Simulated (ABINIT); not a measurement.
## How far to go with the SCF threshold: BN (P3m1, 4 atoms in the cell)

```
CELL_PARAMETERS angstrom
      1.24574    -2.15768     0.00000
      1.24574     2.15768     0.00000
      0.00000     0.00000     6.62670
ATOMIC_POSITIONS crystal
  B  0.33333 0.66667 0.25755
  B  0.66667 0.33333 0.75000
  N  0.66667 0.33333 0.25000
  N  0.33333 0.66667 0.75000
```

Method: PBE, norm-conserving pseudopotentials (PseudoDojo nc-sr-05 PBE standard) (plane waves; ABINIT 10.0.3).

Base settings: pseudos = [B.upf, N.upf]; ecut = 1143 eV; occopt = 3; tsmear = 0.01 eV; ngkpt = 7 7 2; nshiftk = 1; shiftk = 0 0 0; potentials = PseudoDojo nc-sr-05 PBE standard; nband = 13; kptopt = 1.

In this ladder: tolvrs = default.

The mesh stays at the base's, so the ladder's end is converged at best in this setting alone.

The count of work is k-points × plane waves × bands × iterations; it is no time. 

The starting cell has typed, rounded lattice constants, without a prior relaxation at this level. Its lattice was rescaled by up to half a per cent. One atom was moved a little off its site on purpose. In the base run, with a pressure of about 7 GPa the cell is away from its equilibrium volume at this level. A gap is left out here, as mesh or smearing make it unsure.

Steps (toldfe): 0.0037 Ha; 0.00037 Ha; 3.7e-05 Ha; 3.7e-06 Ha; 3.7e-07 Ha; 3.7e-08 Ha; 3.7e-09 Ha; 3.7e-10 Ha; 3.7e-12 Ha; 3.7e-14 Ha.

Problem. What is the coarsest toldfe that holds the forces within 0.005 eV/Å of the last step, with all finer ones?

Solution. 3.7e-06 Ha, at 0.32 of the last step's count of work; the step before is off by 0.006 eV/Å.

| toldfe | largest difference of a force vector from the last step's (eV/Å) | count of work / last |
|---|---|---|
| 0.0037 Ha | 0.022 | 0.23 |
| 0.00037 Ha | 0.006 | 0.27 |
| 3.7e-05 Ha | 0.006 | 0.27 |
| 3.7e-06 Ha | 0.001 | 0.32 |
| 3.7e-07 Ha | 0.000 | 0.41 |
| 3.7e-08 Ha | 0.000 | 0.41 |
| 3.7e-09 Ha | 0.000 | 0.45 |
| 3.7e-10 Ha | 0.000 | 0.50 |
| 3.7e-12 Ha | 0.000 | 0.59 |
| 3.7e-14 Ha | 0.000 | 1.0 |
